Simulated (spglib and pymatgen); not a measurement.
## TmMg3: one structure

A powder of TmMg3 is cubic.

Simulated powder pattern, Cu Kα, λ = 1.54184 Å (kinematic, ideal powder, no thermal factors, no anomalous dispersion; the 18 strongest lines at most, above 1 %, up to 2θ = 90°):

```tsv
2θ (°)	I/Imax (%)
21.25	77
24.59	41
35.05	100
41.36	44
43.29	13
50.41	18
55.30	19
56.87	18
62.88	36
67.18	14
74.07	11
78.08	14
79.41	8.6
84.66	16
88.56	5.5
89.86	5.3
```

Task: What lattice and cell parameters give these lines?

Result: With 1/d² = (h² + k² + l²)/a², the values of sin²θ stand in the ratios 3 : 4 : 8 : 11 : 12 : 16 : 19 : 20 : 24 : 27 : 32 : 35 : 36 : 40 : 43 : 44. Centring F, a = 7.241 Å, b = 7.241 Å, c = 7.241 Å, α = 90.00°, β = 90.00°, γ = 90.00°. Lines: 21.25° (111), 24.59° (200), 35.05° (220), 41.36° (311), 43.29° (222), 50.41° (400), 55.30° (331), 56.87° (420), 62.88° (422), 67.18° (511)+(333), 74.07° (440), 78.08° (531), 79.41° (442)+(600), 84.66° (620), 88.56° (533), 89.86° (622). The structure behind the pattern has space group Fm-3m (No. 225); the lines alone need not fix it.

Structure: Materials Project mp-1187610, relaxed with DFT. Worked out with spglib and pymatgen to 0.01 Å.
